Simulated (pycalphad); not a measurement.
Source of the numbers: pycalphad with the COST 507 light-alloy database (1999); pressure 1 atm. These are 1990s assessments: newer ones move some temperatures and phases. Amounts are mole fractions of atoms.

Problem. Give the equilibrium state of Al-15.9Ta (at.%) at 1850 K.

Solution. 
```
T = 1850.00 K, P = 101325 Pa, N = 1 mol of atoms
G = -125972 J/mol, H = 43253 J/mol, S = 91.47 J/(mol K)  (SER reference)
chemical potentials (J/mol): Al -116508, Ta -176028
phase             fraction      x(Al)      x(Ta)
LIQUID              0.8437     0.8579     0.1421
AL3M_D022           0.1563     0.7500     0.2500
```

Problem. Give the equilibrium state of Al-15.9Ta (at.%) at 700 K.

Solution. 
```
T = 700.00 K, P = 101325 Pa, N = 1 mol of atoms
G = -44518 J/mol, H = -9972 J/mol, S = 49.35 J/(mol K)  (SER reference)
chemical potentials (J/mol): Al -24872, Ta -148428
phase             fraction      x(Al)      x(Ta)
AL3M_D022           0.6358     0.7500     0.2500
FCC_A1              0.3642     0.9999    0.00012
```

Database names, with the compositions (at.%) that they take in these runs: AL3M_D022: Al 75 Ta 25. FCC_A1 is fcc.
